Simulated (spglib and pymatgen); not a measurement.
LiNiO2: a form to analyse

Space group C2/m (No. 12); a = 5.1139 Å, b = 2.7683 Å, c = 5.0663 Å, α = γ = 90.00°, β = 112.38°

```json
[
 {"atom": "Li", "site": "2d", "symmetry": "2/m", "x": "0.0000", "y": "0.5000", "z": "0.5000"},
 {"atom": "Ni", "site": "2a", "symmetry": "2/m", "x": "0.0000", "y": "0.0000", "z": "0.0000"},
 {"atom": "O", "site": "4i", "symmetry": "m", "x": "0.2276", "y": "0.5000", "z": "0.2261"}
]
```

List the strongest reflections for neutron radiation (λ = 1.5401 Å).

Simulated powder pattern, neutron, λ = 1.5401 Å (kinematic, ideal powder, no thermal factors, coherent scattering alone; the 30 strongest lines at most, above 1 %, up to 2θ = 90°):

```
2θ (°)  I/Imax (%)       hkl
------  ----------  --------
18.92          100     (001)
35.38           29  (-2 0 1)
37.61           31     (110)
38.02          1.0     (200)
38.84          2.7  (-1 1 1)
42.71           44  (-2 0 2)
45.78           75     (111)
48.88           19  (-1 1 2)
49.29          4.7     (201)
56.90           14  (-2 0 3)
59.09          3.3     (003)
60.36           37     (112)
64.14           44  (-3 1 1)
64.65           43  (-1 1 3)
65.88           18     (202)
66.65           13  (-3 1 2)
67.61           21     (020)
68.41           30     (310)
70.92           19     (021)
74.90          2.7  (-4 0 1)
78.68           17  (-2 2 1)
81.13          7.8  (-4 0 3)
81.29           14     (400)
82.22           14     (004)
83.35           33  (-2 2 2)
84.80           25  (-1 1 4)
86.74           16     (203)
88.10          4.3     (221)
```

Coordinates from mp-865631 of the Materials Project (computed, not measured). By spglib and pymatgen, symprec 0.01 Å.
